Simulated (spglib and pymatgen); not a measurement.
## ErH₂: one structure

Input:

```
CELL_PARAMETERS angstrom
      0.00000     2.54813     2.54813
      2.54813     0.00000     2.54813
      2.54813     2.54813     0.00000
ATOMIC_POSITIONS crystal
  Er 0.00000 0.00000 0.00000
  H  0.75000 0.75000 0.75000
  H  0.25000 0.25000 0.25000
```

**Question.** Reduce this cell to its standard setting and name the space group.

**Answer.** Cubic, point group m-3m, Pearson symbol cF12, fluorite structure; the primitive cell holds 3 atoms. Sites, in one of the equivalent choices of origin:

Space group Fm-3m (No. 225); a = 5.0963 Å, b = 5.0963 Å, c = 5.0963 Å, α = 90.00°, β = 90.00°, γ = 90.00°

| atom | site | symmetry | x | y | z |
|---|---|---|---|---|---|
| Er | 4a | m-3m | 0.0000 | 0.0000 | 0.0000 |
| H | 8c | -43m | 0.2500 | 0.2500 | 0.2500 |

The structure is the DFT-relaxed one (GGA, GGA+U or r2SCAN) of Materials Project entry mp-24192. (spglib and pymatgen; tolerance 0.01 Å.)
